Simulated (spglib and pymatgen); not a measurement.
Space group Pnnm (No. 58); a = 11.351 Å, b = 14.002 Å, c = 3.318 Å, α = β = γ = 90.00°

| atom | site | symmetry | x | y | z |
|---|---|---|---|---|---|
| Ti | 4g | ..m | 0.0893 | 0.2569 | 0.0000 |
| Ti | 4g | ..m | 0.1183 | 0.5776 | 0.0000 |
| Ti | 4g | ..m | 0.1888 | 0.7917 | 0.0000 |
| Ti | 4g | ..m | 0.4704 | 0.3897 | 0.0000 |
| Ti | 4g | ..m | 0.5897 | 0.0790 | 0.0000 |
| Ti | 4g | ..m | 0.1529 | 0.0202 | 0.0000 |
| S | 4g | ..m | 0.4343 | 0.2061 | 0.0000 |
| S | 4g | ..m | 0.2462 | 0.4112 | 0.0000 |
| S | 4g | ..m | 0.1863 | 0.1495 | 0.5000 |

Q: Which reflections appear in the electron diffraction pattern down [211]?

A: one of each Friedel pair, out to 0.76 1/Å (kinematic intensities, thin crystal, no double diffraction; above 0.5 % of the strongest):

| hkl | g (1/Å) | d (Å) | I (%) |
|---|---|---|---|
| 1 -2 0 | 0.168 | 5.959 | 14 |
| 0 1 -1 | 0.310 | 3.229 | 25 |
| 1 -1 -1 | 0.322 | 3.106 | 32 |
| 2 -4 0 | 0.336 | 2.979 | 1.1 |
| 1 -3 1 | 0.380 | 2.631 | 4.9 |
| 2 -3 -1 | 0.410 | 2.441 | 6.1 |
| 2 -5 1 | 0.499 | 2.003 | 20 |
| 3 -6 0 | 0.503 | 1.986 | 100 |
| 3 -5 -1 | 0.537 | 1.863 | 8.4 |
| 0 2 -2 | 0.619 | 1.614 | 0.7 |
| 3 -7 1 | 0.641 | 1.561 | 1.5 |
| 2 -2 -2 | 0.644 | 1.553 | 2.4 |
| 4 -8 0 | 0.671 | 1.490 | 5.9 |
| 4 -7 -1 | 0.682 | 1.467 | 5.8 |
| 3 -4 -2 | 0.717 | 1.394 | 1.7 |
| 2 -6 2 | 0.760 | 1.315 | 28 |

Coordinates from mp-616559 of the Materials Project (computed, not measured). Analysis: spglib and pymatgen, 0.01 Å.
